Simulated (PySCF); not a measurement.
H₂Cl₂NTi (SMILES [NH2][Ti]([Cl])[Cl]), doublet, geometry from GFN2-xTB (such geometries of metal compounds can be far from the true shape) (the multiplicity is a formal guess). Base run: MN15/6-31G run with PySCF.

Geometry (Å):
```xyz
6

Ti     0.2533    -0.0824     0.1897
Cl    -1.1903    -1.4986    -0.4681
Cl    -0.0741     1.9098    -0.4788
N      1.6656    -0.5416     1.2474
H      2.3884     0.0903     1.5941
H      1.8753    -1.4766     1.5990
```
Charge 0, spin multiplicity 2.
Orbitals are unrestricted.
All else is at PySCF's defaults.
Base energy -1825.47816 Eh.

Variants of this job, named by their change:

```
change                                     ΔE vs base (mEh)  grid points  electrons on the grid        outcome
-----------------------------------------  ----------------  -----------  ---------------------  -------------
base                                                  0.000        92184               65.00000      converged
grids.prune = dft.gen_grid.sg1_prune                      -            -                      -  input refused
small_rho_cutoff = 0                                  0.000        92184               65.00000      converged
grids.radi_method = delley                            0.081        95584               65.00000      converged
grids.level = 2                                      -0.061        58488               65.00000      converged
grids.radi_method = gauss_chebyshev                   0.011        89920               65.00000      converged
grids.level = 7                                      -0.003       444176               65.00000      converged
grids.level = 1                                      -0.585        30152               64.99997      converged
grids.prune = dft.gen_grid.treutler_prune            -0.509        86424               65.00000      converged
grids.level = 0                                      -272.1         7976               65.01370      converged
grids.atom_grid = (99, 590)                          -0.003       185472               65.00000      converged
```

Open shells are given as the SCF converged; they aren't shown to be the lowest states, and a large step between rows can be another state.

- grids.prune = dft.gen_grid.sg1_prune: ended with `IndexError: index 22 is out of bounds for axis 0 with size 19`
